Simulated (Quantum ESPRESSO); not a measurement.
# Worked example: self-consistent single point of AlN (P6_3mc, 4 atoms in the cell) in Quantum ESPRESSO

Level of theory: PBE, PseudoDojo standard norm-conserving (PBE) pseudopotentials (plane waves; Quantum ESPRESSO).

This input was run:

```fortran
&CONTROL
    calculation = 'scf'
    prefix = 'scf'
    outdir = './tmp'
    pseudo_dir = './'
    verbosity = 'high'
    tprnfor = .true.
    tstress = .true.
/
&SYSTEM
    ibrav = 0
    nat = 4
    ntyp = 2
    ecutwfc = 85
    occupations = 'smearing'
    smearing = 'fd'
    degauss = 0.0036749
/
&ELECTRONS
    conv_thr = 1.0d-8
/
ATOMIC_SPECIES
Al    26.9815  Al.upf
N     14.0070  N.upf
ATOMIC_POSITIONS {crystal}
Al    0.66666667    0.33333333    0.50000000
Al    0.33333333    0.66666667    0.00000000
N     0.66666667    0.33333333    0.88200000
N     0.33333333    0.66666667    0.38200000
K_POINTS {automatic}
9 9 5  0 0 0
CELL_PARAMETERS {angstrom}
   1.54722491    -2.67987215     0.00000000
   1.54722491     2.67987215     0.00000000
   0.00000000     0.00000000     4.95510000
```

Output (repeated stretches shortened):

```
     Message from routine setup:
     using ibrav=0 with symmetry is DISCOURAGED, use correct ibrav instead
     G-vector sticks info
     --------------------
     sticks:   dense  smooth     PW     G-vecs:    dense   smooth      PW
     Sum         805     805    241                29383    29383    4685

     bravais-lattice index     =            0
     lattice parameter (alat)  =       5.8477  a.u.
     unit-cell volume          =     277.2979 (a.u.)^3
     number of atoms/cell      =            4
     number of atomic types    =            2
     number of electrons       =        16.00
     number of Kohn-Sham states=           12
     kinetic-energy cutoff     =      85.0000  Ry
     charge density cutoff     =     340.0000  Ry
     scf convergence threshold =      1.0E-08
     mixing beta               =       0.7000
     number of iterations used =            8  plain     mixing
     Exchange-correlation= PBE
                           (   1   4   3   4   0   0   0)

     crystal axes: (cart. coord. in units of alat)
               a(1) = (   0.500000  -0.866025   0.000000 )
               a(2) = (   0.500000   0.866025   0.000000 )
               a(3) = (   0.000000   0.000000   1.601286 )

     reciprocal axes: (cart. coord. in units 2 pi/alat)
               b(1) = (  1.000000 -0.577350  0.000000 )
               b(2) = (  1.000000  0.577350 -0.000000 )
               b(3) = ( -0.000000  0.000000  0.624498 )

     ./Al.upf
     Pseudo is Norm-conserving + core correction, Zval =  3.0
     Using radial grid of 1876 points,  6 beta functions with:

     ./N.upf
     Pseudo is Norm-conserving + core correction, Zval =  5.0
     Using radial grid of 1058 points,  4 beta functions with:

     atomic species   valence    mass     pseudopotential
     Al                3.00    26.98150     Al( 1.00)
     N                 5.00    14.00700     N ( 1.00)

     12 Sym. Ops. (no inversion) found ( 6 have fractional translation)

   Cartesian axes

     site n.     atom                  positions (alat units)
         1        Al     tau(   1) = (   0.5000000  -0.2886751   0.8006431  )
         2        Al     tau(   2) = (   0.5000000   0.2886751   0.0000000  )
         3        N      tau(   3) = (   0.5000000  -0.2886751   1.4123345  )
         4        N      tau(   4) = (   0.5000000   0.2886751   0.6116914  )

   Crystallographic axes

     site n.     atom                  positions (cryst. coord.)
         1        Al     tau(   1) = (  0.6666667  0.3333333  0.5000000  )
         2        Al     tau(   2) = (  0.3333333  0.6666667  0.0000000  )
         3        N      tau(   3) = (  0.6666667  0.3333333  0.8820000  )
         4        N      tau(   4) = (  0.3333333  0.6666667  0.3820000  )

     number of k points=    36  Fermi-Dirac smearing, width (Ry)=  0.0037
                       cart. coord. in units 2pi/alat
        k(    1) = (   0.0000000   0.0000000   0.0000000), wk =   0.0049383
        k(    2) = (   0.0000000   0.0000000   0.1248996), wk =   0.0098765
        k(    3) = (   0.0000000   0.0000000   0.2497992), wk =   0.0098765
   [... 33 lines left out ...]

     Dense  grid:    29383 G-vectors     FFT dimensions: (  36,  36,  60)

     Initial potential from superposition of free atoms

     starting charge      15.9951, renormalised to      16.0000

     Self-consistent Calculation

     iteration #  1     ecut=    85.00 Ry     beta= 0.70
     Davidson diagonalization with overlap

---- Real-time Memory Report at c_bands before calling an iterative solver
            79 MiB given to the printing process from OS
            49 MiB allocation reported by mallinfo(arena+hblkhd)
------------------
     ethr =  1.00E-02,  avg # of iterations =  3.6

     total energy              =     -50.67115990 Ry
     estimated scf accuracy    <       1.21133323 Ry

     iteration #  2     ecut=    85.00 Ry     beta= 0.70
     Davidson diagonalization with overlap

---- Real-time Memory Report at c_bands before calling an iterative solver
            88 MiB given to the printing process from OS
            60 MiB allocation reported by mallinfo(arena+hblkhd)
------------------
     ethr =  7.57E-03,  avg # of iterations =  2.2

     total energy              =     -51.04468487 Ry
     estimated scf accuracy    <       0.76716798 Ry

     iteration #  3     ecut=    85.00 Ry     beta= 0.70
     Davidson diagonalization with overlap

---- Real-time Memory Report at c_bands before calling an iterative solver
            90 MiB given to the printing process from OS
            61 MiB allocation reported by mallinfo(arena+hblkhd)
------------------
     ethr =  4.79E-03,  avg # of iterations =  2.0

     total energy              =     -51.16784068 Ry
     estimated scf accuracy    <       0.00950669 Ry

   [... 4 blocks of this kind left out ...]

     iteration #  8     ecut=    85.00 Ry     beta= 0.70
     Davidson diagonalization with overlap

---- Real-time Memory Report at c_bands before calling an iterative solver
            94 MiB given to the printing process from OS
            66 MiB allocation reported by mallinfo(arena+hblkhd)
------------------
     ethr =  2.32E-07,  avg # of iterations =  2.0

     total energy              =     -51.17532272 Ry
     estimated scf accuracy    <       0.00001758 Ry

     iteration #  9     ecut=    85.00 Ry     beta= 0.70
     Davidson diagonalization with overlap

---- Real-time Memory Report at c_bands before calling an iterative solver
            96 MiB given to the printing process from OS
            66 MiB allocation reported by mallinfo(arena+hblkhd)
------------------
     ethr =  1.10E-07,  avg # of iterations =  2.0

     End of self-consistent calculation

          k = 0.0000 0.0000 0.0000 (  3693 PWs)   bands (ev):

    -7.9602  -5.7604   1.2448   6.4385   6.4385   7.0918   7.0918   7.3177
    11.6625  14.1288  18.0387  18.6092

     occupation numbers
     1.0000   1.0000   1.0000   1.0000   1.0000   1.0000   1.0000   1.0000
     0.0000   0.0000   0.0000   0.0000

          k = 0.0000 0.0000 0.1249 (  3687 PWs)   bands (ev):

    -7.8047  -6.0605   1.7828   6.4879   6.4977   6.4977   7.0262   7.0262
    12.3297  14.2172  17.8015  18.5716

     occupation numbers
     1.0000   1.0000   1.0000   1.0000   1.0000   1.0000   1.0000   1.0000
     0.0000   0.0000   0.0000   0.0000

   [... 34 blocks of this kind left out ...]

     the Fermi energy is     8.7707 ev

!    total energy              =     -51.17532669 Ry
     estimated scf accuracy    <          1.0E-08 Ry
     smearing contrib. (-TS)   =      -0.00000000 Ry
     internal energy E=F+TS    =     -51.17532669 Ry

     The total energy is F=E-TS. E is the sum of the following terms:
     one-electron contribution =      -1.70779104 Ry
     hartree contribution      =      11.31054324 Ry
     xc contribution           =     -17.04144950 Ry
     ewald contribution        =     -43.73662938 Ry

     convergence has been achieved in   9 iterations

     Forces acting on atoms (cartesian axes, Ry/au):

     atom    1 type  1   force =     0.00000000    0.00000000    0.00015826
     atom    2 type  1   force =     0.00000000   -0.00000000    0.00015826
     atom    3 type  2   force =     0.00000000    0.00000000   -0.00015826
     atom    4 type  2   force =     0.00000000    0.00000000   -0.00015826

     Total force =     0.000317     Total SCF correction =     0.000011

          total   stress  (Ry/bohr**3)                   (kbar)     P=       69.70
   0.00048210  -0.00000000   0.00000000           70.92       -0.00        0.00
  -0.00000000   0.00048210   0.00000000           -0.00       70.92        0.00
   0.00000000   0.00000000   0.00045714            0.00        0.00       67.25

   JOB DONE.
```

The run converged in 9 iterations.

The starting cell has typed, rounded lattice constants, without a prior relaxation at this level. Its lattice was rescaled by up to half a per cent. With a pressure of about 7 GPa the cell is away from its equilibrium volume at this level.
